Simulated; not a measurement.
**By hand: formation energy of MgS (wurtzite, P6₃mc) from the elements**

Consider the formation energy of MgS (wurtzite, P6₃mc) from the elements. Reaction: S (Fddd) + Mg (hcp) → MgS (wurtzite). A negative value means that the right-hand side lies lower. The value is per atom of the solid.

MgS (wurtzite, P6₃mc), 4 atoms in the cell, strained: lattice held at the given values; this is a cell whose start was taken from, or built on, an entry of a structure database, and that this text hasn't matched to a measured one. Conventional cell: a = b = 4.035 Å, c = 6.432 Å, α = β = 90.00°, γ = 120.00°.

Setting: static, neutral cells (PAW) whose structures rest at the PBE+D3(BJ) level. The program runs with its default PAW set. Other levels take these structures. The lattices are those relaxed with PBE+D3(BJ) or held as stated, so at other levels the solids can be strained. Larger cells are relaxed from a start prepared with the learned potential CHGNet, on a coarser mesh till forces fall under 0.03 eV/Å, which some starts already meet. A dispersion term (D3(BJ), or D4 for r2SCAN) was computed beside these levels and is taken off wherever the name lacks it. The PAW files were made for PBE and serve at the other functionals too. Space groups of crystals are read within 0.01 Å.

Total energies of the cells in eV, at zero smearing width. They compare only within one column; the weights balance every element.

```tsv
cell	atoms	weight	r2SCAN
MgS (wurtzite)	4	+16	-5671.06177
S (Fddd)	32	−1	-28985.86311
Mg (hcp)	2	−16	-3852.80478
```

r2SCAN: 16 × (-5671.06177) − (-28985.86311) − 16 × (-3852.80478) = -106.249 eV; dividing by 64 atoms gives -1.66 eV/atom.

What follows from the r2SCAN value: A formula unit of MgS has 2 atoms, so it forms with -1.6601 × 2 = -3.320 eV, or -320.3 kJ/mol at 96.485 kJ/mol per eV.
